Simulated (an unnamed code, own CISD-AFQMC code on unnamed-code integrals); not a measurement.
OS, SMILES `O=S` (lower triplet) (charge 0, multiplicity 3). The linear singlet lies higher and needs more than one determinant, so no gap is given.

Z-matrix (Å, degrees):
```
O
S 1 1.4899
```
Charge 0, spin multiplicity 3.

Frozen-core energies in cc-pVDZ from the unnamed code at a geometry from B3LYP-D3(BJ)/def2-TZVP; the HF reference has <S^2> = 2.04 and the T1 diagnostic is 0.016.

```json
[
 {"level": "HF", "energy (Ha)": "-472.34800"},
 {"level": "MP2", "energy (Ha)": "-472.64052"},
 {"level": "CCSD", "energy (Ha)": "-472.65238"},
 {"level": "CCSD(T)", "energy (Ha)": "-472.66203"}
]
```

Problem. Estimate the energies of CCSDT, CCSDT(Q), phaseless AFQMC, CISD trial (own CISD-AFQMC code on the unnamed code integrals; ±0.39 mHa) and CCSDTQ, and give each level's difference from CCSDTQ.

Solution. 
```json
[
 {"level": "MP2", "energy (Ha)": "-472.64052", "difference from CCSDTQ (mHa)": "23.35"},
 {"level": "CCSD", "energy (Ha)": "-472.65238", "difference from CCSDTQ (mHa)": "11.50"},
 {"level": "CCSD(T)", "energy (Ha)": "-472.66203", "difference from CCSDTQ (mHa)": "1.85"},
 {"level": "CCSDT", "energy (Ha)": "-472.66257", "difference from CCSDTQ (mHa)": "1.31"},
 {"level": "CCSDT(Q)", "energy (Ha)": "-472.66403", "difference from CCSDTQ (mHa)": "-0.16"},
 {"level": "phaseless AFQMC, CISD trial (own CISD-AFQMC code on the unnamed code integrals; ±0.39 mHa)", "energy (Ha)": "-472.66329", "difference from CCSDTQ (mHa)": "0.58"},
 {"level": "CCSDTQ", "energy (Ha)": "-472.66387", "difference from CCSDTQ (mHa)": "0.00"}
]
```
